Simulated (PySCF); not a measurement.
Gas-phase reaction: 2 Se(CH3)2 → 2 H2Se + C4H8 (isobutene)

Energies from PySCF, thermal terms from the rigid-rotor harmonic-oscillator model, ideal gas at 1 bar. † marks an energy on the PBE0/def2-TZVP geometry and frequencies; other levels use their own. MP2 freezes the core. 6-31G* has spherical d functions here. All species are closed-shell singlets. B3LYP is the form with VWN-RPA correlation. Se: all electrons, no relativistic terms. MP2 isn't extrapolated to the basis-set limit.

MP2/def2-TZVPP† gives ΔH°(298 K) = 56 kJ.

### Question
What do HF/6-31G*, PBE/def2-TZVP†, B3LYP/def2-TZVP† give?

### Answer
HF/6-31G*: 23 kJ; PBE/def2-TZVP†: 42 kJ; B3LYP/def2-TZVP†: 24 kJ. For scale, ΔH°(298 K) is 56 kJ at this level, 38 kJ at ωB97M-V/def2-TZVP†, and runs from -16 to 56 kJ over the 19 levels computed.
